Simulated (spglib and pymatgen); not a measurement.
The cell below is in an arbitrary setting: basis, origin, orientation and order of atoms are not standard.

```
HoAl3
1.0
    3.02569     1.74688    11.88799
   -3.02569     1.74688    11.88799
    3.02569    -5.24065     0.00000
Al Ho
15 5
Direct
  0.37297   0.30309   0.93014
  0.36204   0.71478   0.41172
  0.60841   0.26648   0.16559
  0.36204   0.71478   0.86026
  0.12683   0.34729   0.72798
  0.88046   0.79559   0.42265
  0.74444   0.53104   0.29412
  0.11591   0.75899   0.65809
  0.74444   0.53104   0.79412
  0.88046   0.79559   0.93014
  0.12683   0.34729   0.17651
  0.81058   0.26625   0.41172
  0.67830   0.79583   0.17651
  0.60841   0.26648   0.65809
  0.24444   0.03104   0.79412
  0.64448   0.83112   0.69416
  0.11332   0.76880   0.16300
  0.24444   0.03104   0.29412
  0.84440   0.23096   0.89408
  0.37556   0.29327   0.42524
```

Q: What is the symmetry of this crystal? Give space group, standard cell and sites.

A: Trigonal, point group -3m, Pearson symbol hR20; the primitive cell holds 20 atoms. Sites, in one of the equivalent choices of origin:

Space group R-3m, hexagonal axes (No. 166); a = 6.051 Å, b = 6.051 Å, c = 35.664 Å, α = 90.00°, β = 90.00°, γ = 120.00°

```csv
atom,site,symmetry,x,y,z
Ho,6c,3m,0.0000,0.0000,0.4000
Ho,6c,3m,0.0000,0.0000,0.1311
Ho,3a,-3m,0.0000,0.0000,0.0000
Al,18h,.m,0.3676,0.1838,0.0662
Al,9e,.2/m,0.0000,0.5000,0.0000
Al,18h,.m,0.5025,0.0050,0.1335
```

The structure is the DFT-relaxed one (GGA, GGA+U or r2SCAN) of Materials Project entry mp-898. (spglib and pymatgen; tolerance 0.01 Å.)
